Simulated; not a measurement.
Species: disilene, Si2H4, net charge 0, singlet state. 
Geometry from a B3LYP-D3(BJ)/def2-TZVP optimisation:
SMILES: [SiH2]=[SiH2]
```xyz
6

Si    -1.0649    -0.0301     0.1741
Si     1.0649     0.0301    -0.1741
H     -1.8845     1.1541    -0.1595
H     -1.7937    -1.3004    -0.0278
H      1.8845    -1.1541     0.1595
H      1.7937     1.3004     0.0278
```

Basis-set convergence of Hartree-Fock and CCSD correlation energies (hartree) with the program. Cores are frozen in the correlated levels unless marked. Spin-orbit coupling is left out. Non-relativistic.

The Hartree-Fock reference is unstable (checked in the largest basis), which strains HF and MP2. 

```
basis        functions       E(HF)  E(corr, CCSD)
-----------  ---------  ----------  -------------
def2-SVPD           80  -579.93295       -0.25317
def2-TZVPPD        164           …              …
```

### Question
Complete the blanks.

### Answer

- def2-TZVPPD, E(HF): -580.13310
- def2-TZVPPD, E(corr, CCSD): -0.28966
